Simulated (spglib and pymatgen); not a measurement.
# Cs2RbRuF6 structure problem

```yaml
crystal:
  lattice:
    - [0.00000, 4.72377, 4.72377]
    - [4.72377, 0.00000, 4.72377]
    - [4.72377, 4.72377, 0.00000]
  atoms:
    - { symbol: Cs, position: [0.75000, 0.75000, 0.75000] }
    - { symbol: Cs, position: [0.25000, 0.25000, 0.25000] }
    - { symbol: Rb, position: [0.50000, 0.50000, 0.50000] }
    - { symbol: Ru, position: [0.00000, 0.00000, 0.00000] }
    - { symbol: F, position: [0.78479, 0.21521, 0.21521] }
    - { symbol: F, position: [0.21521, 0.78479, 0.78479] }
    - { symbol: F, position: [0.21521, 0.78479, 0.21521] }
    - { symbol: F, position: [0.78479, 0.21521, 0.78479] }
    - { symbol: F, position: [0.21521, 0.21521, 0.78479] }
    - { symbol: F, position: [0.78479, 0.78479, 0.21521] }
```

**Question.** Compute the reciprocal basis b1, b2, b3 (a_i·b_j = 2π δ_ij).

**Answer.** rows in 1/Å:
```
-0.6651   0.6651   0.6651
 0.6651  -0.6651   0.6651
 0.6651   0.6651  -0.6651
```

Zone volume 1.177 Å⁻³.

**Question.** Reduce the Γ-centred 8×8×8 Monkhorst–Pack mesh by symmetry and time reversal: how many points are left?

**Answer.** 29 of 512.

**Question.** Give a standard band path and its points in this reciprocal basis.

**Answer.** This is not unique; one that fits is the path of Hinuma et al. (seekpath, lattice type cF2): Γ–X, X–U, K–Γ, Γ–L, L–W, W–X.

| point | k1 | k2 | k3 |
|---|---|---|---|
| Γ | 0.0000 | 0.0000 | 0.0000 |
| X | 0.5000 | 0.0000 | 0.5000 |
| U | 0.6250 | 0.2500 | 0.6250 |
| K | 0.3750 | 0.3750 | 0.7500 |
| L | 0.5000 | 0.5000 | 0.5000 |
| W | 0.5000 | 0.2500 | 0.7500 |

Coordinates from mp-1112166 of the Materials Project (computed, not measured). (spglib and pymatgen; tolerance 0.01 Å.)
